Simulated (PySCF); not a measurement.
Gas-phase reaction: 2 GeH4 + GeF4 ⇌ 4 F + Ge3H8

Energies from PySCF, thermal terms from the rigid-rotor harmonic-oscillator model, ideal gas at 1 bar. † marks an energy on the PBE0/def2-TZVP geometry and frequencies. MP2 freezes the core. Open shells (unrestricted): F (multiplicity 2); the rest are closed-shell singlets. Spin-orbit splitting is ignored; it lowers the true energy and changes the entropy of F. Ge: all electrons, no relativistic terms. MP2 isn't extrapolated to the basis-set limit.

```csv
level,"ΔH°(298 K), kJ"
BLYP/def2-TZVP†,1574
MP2/def2-TZVPP†,1640
PBE0/def2-QZVP†,1514
PBE0/def2-SVP†,?
r2SCAN/def2-TZVP†,1551
LDA/def2-TZVP†,?
ωB97M-V/def2-TZVP†,?
```

Problem. What belongs in the gaps?

Solution. 
- PBE0/def2-SVP†, ΔH°(298 K), kJ: 1485
- LDA/def2-TZVP†, ΔH°(298 K), kJ: 1837
- ωB97M-V/def2-TZVP†, ΔH°(298 K), kJ: 1550
